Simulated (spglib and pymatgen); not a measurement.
Cs₂KCrF₆ in Fm-3m

Space group Fm-3m (No. 225); a = 9.1828 Å, b = 9.1828 Å, c = 9.1828 Å, α = 90.00°, β = 90.00°, γ = 90.00°

```csv
atom,site,symmetry,x,y,z
K,4b,m-3m,0.5000,0.5000,0.5000
Cs,8c,-43m,0.2500,0.2500,0.2500
Cr,4a,m-3m,0.0000,0.0000,0.0000
F,24e,4m.m,0.0000,0.0000,0.2138
```

List all atoms of the conventional cell.

40 atoms, in fractional coordinates:

| atom | x | y | z |
|---|---|---|---|
| K | 0.0000 | 0.0000 | 0.5000 |
| K | 0.0000 | 0.5000 | 0.0000 |
| K | 0.5000 | 0.0000 | 0.0000 |
| K | 0.5000 | 0.5000 | 0.5000 |
| Cs | 0.2500 | 0.2500 | 0.2500 |
| Cs | 0.2500 | 0.2500 | 0.7500 |
| Cs | 0.2500 | 0.7500 | 0.2500 |
| Cs | 0.2500 | 0.7500 | 0.7500 |
| Cs | 0.7500 | 0.2500 | 0.2500 |
| Cs | 0.7500 | 0.2500 | 0.7500 |
| Cs | 0.7500 | 0.7500 | 0.2500 |
| Cs | 0.7500 | 0.7500 | 0.7500 |
| Cr | 0.0000 | 0.0000 | 0.0000 |
| Cr | 0.0000 | 0.5000 | 0.5000 |
| Cr | 0.5000 | 0.0000 | 0.5000 |
| Cr | 0.5000 | 0.5000 | 0.0000 |
| F | 0.0000 | 0.0000 | 0.2138 |
| F | 0.0000 | 0.0000 | 0.7862 |
| F | 0.0000 | 0.2138 | 0.0000 |
| F | 0.0000 | 0.2862 | 0.5000 |
| F | 0.0000 | 0.5000 | 0.2862 |
| F | 0.0000 | 0.5000 | 0.7138 |
| F | 0.0000 | 0.7138 | 0.5000 |
| F | 0.0000 | 0.7862 | 0.0000 |
| F | 0.2138 | 0.0000 | 0.0000 |
| F | 0.2138 | 0.5000 | 0.5000 |
| F | 0.2862 | 0.0000 | 0.5000 |
| F | 0.2862 | 0.5000 | 0.0000 |
| F | 0.5000 | 0.0000 | 0.2862 |
| F | 0.5000 | 0.0000 | 0.7138 |
| F | 0.5000 | 0.2138 | 0.5000 |
| F | 0.5000 | 0.2862 | 0.0000 |
| F | 0.5000 | 0.5000 | 0.2138 |
| F | 0.5000 | 0.5000 | 0.7862 |
| F | 0.5000 | 0.7138 | 0.0000 |
| F | 0.5000 | 0.7862 | 0.5000 |
| F | 0.7138 | 0.0000 | 0.5000 |
| F | 0.7138 | 0.5000 | 0.0000 |
| F | 0.7862 | 0.0000 | 0.0000 |
| F | 0.7862 | 0.5000 | 0.5000 |

Coordinates from mp-560956 of the Materials Project (computed, not measured). Analysis: spglib and pymatgen, 0.01 Å.
